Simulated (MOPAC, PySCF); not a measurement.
[Cd(N(CH3)2)(Br)], neutral singlet in the gas phase. 

Cartesian coordinates (Å):
```xyz
11

Cd    -0.1367    -0.1056     0.1073
N     -2.0672    -0.1441    -0.5239
C     -2.7316    -1.4344    -0.6482
C     -2.4744     0.7891    -1.5657
H     -3.8324    -1.2928    -0.5780
H     -2.5375    -1.9615    -1.6121
H     -2.4358    -2.1106     0.1736
H     -2.2590     0.4430    -2.6042
H     -3.5724     0.9552    -1.5063
H     -1.9873     1.7708    -1.4276
Br     2.0719     0.0504     1.1063
```
Charge 0, spin multiplicity 1.

All levels are single points at this geometry (TPSS-D3(BJ)/def2-SVP); Pople sets use spherical d functions. Orbital energies aren't observables, and empty levels follow the basis.

B3LYP/LANL2DZ in PySCF gives dipole (D) = 2.96.

Estimate the dipole (D) from each of these levels: B3LYP-D3(BJ)/def2-TZVP in PySCF; PBE-D3(BJ)/def2-TZVP in PySCF; TPSSh-D3(BJ)/def2-TZVP in PySCF; B3LYP/6-311+G** (LANL2DZ on Br, Cd) in PySCF; B3LYP/6-31G* (LANL2DZ on Cd) in PySCF; BP86/6-31G* (LANL2DZ on Cd) in PySCF; M06-2X/6-31G* (LANL2DZ on Cd) in PySCF; PBE/6-31G* (LANL2DZ on Cd) in PySCF; HF/6-31G* (LANL2DZ on Cd) in PySCF; PM3 in MOPAC; PM6 in MOPAC; PM7 in MOPAC.


```csv
level,dipole (D)
B3LYP-D3(BJ)/def2-TZVP in PySCF,2.36
PBE-D3(BJ)/def2-TZVP in PySCF,2.40
TPSSh-D3(BJ)/def2-TZVP in PySCF,2.42
"B3LYP/6-311+G** (LANL2DZ on Br, Cd) in PySCF",2.45
B3LYP/6-31G* (LANL2DZ on Cd) in PySCF,2.66
BP86/6-31G* (LANL2DZ on Cd) in PySCF,2.80
M06-2X/6-31G* (LANL2DZ on Cd) in PySCF,2.66
PBE/6-31G* (LANL2DZ on Cd) in PySCF,2.77
HF/6-31G* (LANL2DZ on Cd) in PySCF,2.52
PM3 in MOPAC,3.15
PM6 in MOPAC,2.49
PM7 in MOPAC,3.67
```
